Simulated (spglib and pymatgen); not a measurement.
## KEuF₄: a form to analyse

Space group Pnma (No. 62); a = 6.1571 Å, b = 3.6711 Å, c = 15.3828 Å, α = 90.00°, β = 90.00°, γ = 90.00°

| atom | site | symmetry | x | y | z |
|---|---|---|---|---|---|
| K | 4c | .m. | 0.2238 | 0.2500 | 0.2007 |
| Eu | 4c | .m. | 0.2487 | 0.7500 | 0.4393 |
| F | 4c | .m. | 0.1072 | 0.2500 | 0.3664 |
| F | 4c | .m. | 0.1348 | 0.2500 | 0.5387 |
| F | 4c | .m. | 0.0018 | 0.2500 | 0.0581 |
| F | 4c | .m. | 0.0934 | 0.2500 | 0.8069 |

Problem. Treat the ions as point charges K +1, Eu +3, F -1: what are the Madelung potentials and the lattice sum per formula unit?

Solution. Ewald energy -67.21 eV per KEuF4 (-6484 kJ/mol). Potentials: K (4c) -11.77 V, Eu (4c) -26.39 V, F (4c at 0.107, 0.250, 0.366) 10.80 V, F (4c at 0.135, 0.250, 0.539) 11.76 V, F (4c at 0.002, 0.250, 0.058) 12.14 V, F (4c at 0.093, 0.250, 0.807) 8.77 V (zero of potential: the cell average). This is the point-charge term alone, without repulsion, polarisation or covalency.

The structure is the DFT-relaxed one (GGA, GGA+U or r2SCAN) of Materials Project entry mp-1211862. (spglib and pymatgen; tolerance 0.01 Å.)
